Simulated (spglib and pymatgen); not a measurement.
Space group P4/nmm, origin choice 1 (No. 129); a = 4.4473 Å, b = 4.4473 Å, c = 8.9159 Å, α = 90.00°, β = 90.00°, γ = 90.00°

```csv
atom,site,symmetry,x,y,z
Y,2c,4mm,0.5000,0.0000,0.2716
Te,2a,-4m2,0.0000,0.0000,0.0000
Te,2c,4mm,0.0000,0.5000,0.3720
```

Q: Expand the sites to the full conventional cell.

A: 6 atoms, in fractional coordinates:

```csv
atom,x,y,z
Y,0.0000,0.5000,0.7284
Y,0.5000,0.0000,0.2716
Te,0.0000,0.0000,0.0000
Te,0.5000,0.5000,0.0000
Te,0.0000,0.5000,0.3720
Te,0.5000,0.0000,0.6280
```

Coordinates from mp-1077365 of the Materials Project (computed, not measured). (spglib and pymatgen; tolerance 0.01 Å.)
